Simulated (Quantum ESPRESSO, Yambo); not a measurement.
An input for Yambo 5.3.0 (WSe2):

```
optics
bss
bse
em1s
dipoles
rim_cut
rim_w
RandQpts= 3000000
RandGvec= 100 RL
CUTGeo= "slab z"
RandGvecW= 9 RL
Chimod= "HARTREE"
BSKmod= "SEX"
BSEmod= "resonant"
BSSmod= "d"
BSENGexx= 20 Ry
BSENGBlk= 4 Ry
% BSEQptR
 1 | 1 |
%
% BSEBands
 29 | 33 |
%
% BEnRange
 0 | 5 | eV
%
% BDmRange
 0.05 | 0.05 | eV
%
BEnSteps= 101
% BLongDir
 1 | 0 | 0 |
%
% BndsRnXs
 23 | 49 |
%
NGsBlkXs= 4 Ry
% LongDrXs
 1 | 1 | 0 |
%
% KfnQP_E
 0.903 | 1.0 | 1.0 |
%
WRbsWF
FFTGvecs= 47 Ry
```

```sh
OMP_NUM_THREADS=2 mpirun -n 4 yambo -F bse14.in -J bse14 -C bse14 > bse14.log
```

The stored states that it reads are on a 24×24×1 mesh. The cell holds 3 atoms: 1 W and 2 Se. Cell: a = 3.322 Å, b = 3.322 Å, c = 16.000 Å, α = 90.0°, β = 90.0°, γ = 120.0°. Vacuum lies along c.

How long will it take on 4 MPI ranks of Arm Neoverse V2, shared host, and how much memory?

It took 7.9 min; on shared hardware allow 4 min to 16 min. Peak host memory was 2.8 GiB.

The kernel grows as the square of the matrix size, and full diagonalisation as its cube.

[Paths, hosts, dates, memory and timing lines, banners, echoed tables and standing remarks are left out of the program output.]

[Logs are printed without paths, hosts, clocks, repeated set-up lines and the standing remarks that a program may print on its own settings, such as how far it seeks lower states.]

[Runs of the session that timed out or met a known fault of the program may be left out.]

[Hosts, paths, dates, database ids (printed as entryN), source tags and the programs' standing remarks are cut or masked in the printed files.]

[This study's Quantum ESPRESSO runs used version 7.5.]
